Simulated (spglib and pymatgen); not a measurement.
Space group C2/m (No. 12); a = 11.9327 Å, b = 7.0942 Å, c = 8.4480 Å, α = 90.00°, β = 133.05°, γ = 90.00°

| atom | site | symmetry | x | y | z |
|---|---|---|---|---|---|
| V | 2c | 2/m | 0.5000 | 0.5000 | 0.5000 |
| V | 4i | m | 0.2597 | 0.0000 | 0.5081 |
| V | 4g | 2 | 0.0000 | 0.2804 | 0.0000 |
| Se | 8j | 1 | 0.2905 | 0.2545 | 0.3282 |
| Se | 4i | m | 0.0289 | 0.0000 | 0.8320 |
| Se | 4i | m | 0.4511 | 0.0000 | 0.1699 |

Q: What layers does a cut along (001) meet, and what is the surface unit cell?

A: Surface mesh 6.941 Å × 6.941 Å, angle 118.5°, area 42.33 Å². The stacking repeats (up to a lateral shift) every 6.173 Å. Layers (atoms within 0.1 Å grouped), per mesh:

```
layer  height (Å)  atoms  gap to next (Å)
-----  ----------  -----  ---------------
1            0.01    Se2             0.98
2            0.99    Se2             1.06
3            2.05     V3             1.06
4            3.11    Se2             0.98
5            4.09    Se2             1.04
6            5.14     V2             1.04
```

Structure: Materials Project mp-1207893, relaxed with DFT. By spglib and pymatgen, symprec 0.01 Å.
